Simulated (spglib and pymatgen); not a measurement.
Simulated powder pattern, Co Kα, λ = 1.79026 Å (kinematic, ideal powder, no thermal factors, no anomalous dispersion; the 14 strongest lines at most, above 1 %, up to 2θ = 90°):

| 2θ (°) | I/Imax (%) |
|---|---|
| 16.86 | 89 |
| 19.51 | 58 |
| 32.43 | 33 |
| 33.94 | 53 |
| 34.10 | 100 |
| 34.19 | 72 |
| 37.05 | 24 |
| 38.38 | 61 |
| 39.61 | 53 |
| 52.03 | 20 |
| 57.42 | 20 |
| 60.78 | 20 |
| 60.96 | 45 |
| 68.41 | 32 |

Question: Pick the candidate that matches the pattern.
(A) KPd2F5, Pnma (No. 62), a = 6.0858 Å, b = 7.4531 Å, c = 10.6504 Å, α = β = γ = 90.00°
(B) HgPdF4, P2₁/c (No. 14), a = 5.6374 Å, b = 5.5727 Å, c = 5.5743 Å, α = γ = 90.00°, β = 90.53°
(C) K16Tl22Pd, R32, hexagonal axes (No. 155), a = b = 10.3175 Å, c = 52.5125 Å, α = β = 90.00°, γ = 120.00°
(D) KPF6, R-3m, hexagonal axes (No. 166), a = b = 5.1468 Å, c = 14.0101 Å, α = β = 90.00°, γ = 120.00°

Answer: A, KPd2F5, Pnma (No. 62), a = 6.0858 Å, b = 7.4531 Å, c = 10.6504 Å, α = β = γ = 90.00°

Other candidates: HgPdF4, DFT-relaxed, Materials Project mp-1224125; KPF6, DFT-relaxed, Materials Project mp-675569; K16Tl22Pd, DFT-relaxed, Materials Project mp-1224669.

Coordinates from mp-28758 of the Materials Project (computed, not measured). (spglib and pymatgen; tolerance 0.01 Å.)
